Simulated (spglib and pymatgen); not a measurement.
LiBi3(ClO2)2: orthorhombic, a = 5.5143 Å, b = 5.5141 Å, c = 12.3457 Å, α = 90.00°, β = 90.00°, γ = 90.00°.

Question: Compute d for (032) and (0 1 -1) and their interplanar angle.

Answer: d(032) = 1.762 Å, d(0 1 -1) = 5.035 Å, angle between normals 40.6°; both lie in the zone [-1 0 0].

Question: Give the spacings of the planes (0 -1 2) and (113) and the angle between them.

Answer: d(0 -1 2) = 4.112 Å, d(113) = 2.830 Å, angle between normals 85.7°; both lie in the zone [-5 2 1].

Question: Give the spacings of the planes (201) and (2 0 -1) and the angle between them.

Answer: d(201) = 2.691 Å, d(2 0 -1) = 2.691 Å, angle between normals 25.2°; both lie in the zone [010].

Structure: Materials Project mp-1222452, relaxed with DFT. Worked out with spglib and pymatgen to 0.01 Å.
